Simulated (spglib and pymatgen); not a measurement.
Space group P2₁/c (No. 14); a = 8.1271 Å, b = 4.0528 Å, c = 8.0708 Å, α = 90.00°, β = 90.05°, γ = 90.00°

```tsv
atom	site	symmetry	x	y	z
Nd	4e	1	0.2759	0.7895	0.1295
S	4e	1	0.0027	0.3459	0.1068
S	4e	1	0.3672	0.2612	0.3745
```

Task: How many optical modes are there at Γ, of which symmetry, and which show in IR and Raman spectra?

Result: Point group 2/m, 12 atoms in the primitive cell, 36 modes. Γ = 9Ag + 9Bg + 9Au + 9Bu. Acoustic: Au + 2Bu. IR active: 8Au + 7Bu. Raman active: 9Ag + 9Bg. Silent: none. (Labels as in phonopy's character tables, standard setting.)

Coordinates from mp-13568 of the Materials Project (computed, not measured). (spglib and pymatgen; tolerance 0.01 Å.)
